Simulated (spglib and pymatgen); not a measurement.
Space group Pnma (No. 62); a = 10.608 Å, b = 4.062 Å, c = 13.629 Å, α = 90.00°, β = 90.00°, γ = 90.00°

```csv
atom,site,symmetry,x,y,z
Dy,4c,.m.,0.0143,0.2500,0.2424
Cu,4c,.m.,0.2410,0.2500,0.7226
Pb,4c,.m.,0.2747,0.2500,0.0049
Se,4c,.m.,0.2604,0.2500,0.3305
Se,4c,.m.,0.0508,0.2500,0.6157
Se,4c,.m.,0.0838,0.7500,0.1058
```

Problem. List all atoms of the conventional cell.

Solution. 24 atoms, in fractional coordinates:

```
atom       x       y       z
----  ------  ------  ------
Dy    0.0143  0.2500  0.2424
Dy    0.4857  0.7500  0.7424
Dy    0.5143  0.2500  0.2576
Dy    0.9857  0.7500  0.7576
Cu    0.2410  0.2500  0.7226
Cu    0.2590  0.7500  0.2226
Cu    0.7410  0.2500  0.7774
Cu    0.7590  0.7500  0.2774
Pb    0.2253  0.7500  0.5049
Pb    0.2747  0.2500  0.0049
Pb    0.7253  0.7500  0.9951
Pb    0.7747  0.2500  0.4951
Se    0.2396  0.7500  0.8305
Se    0.2604  0.2500  0.3305
Se    0.7396  0.7500  0.6695
Se    0.7604  0.2500  0.1695
Se    0.0508  0.2500  0.6157
Se    0.4492  0.7500  0.1157
Se    0.5508  0.2500  0.8843
Se    0.9492  0.7500  0.3843
Se    0.0838  0.7500  0.1058
Se    0.4162  0.2500  0.6058
Se    0.5838  0.7500  0.3942
Se    0.9162  0.2500  0.8942
```

Structure: Materials Project mp-601257, relaxed with DFT. Analysis: spglib and pymatgen, 0.01 Å.
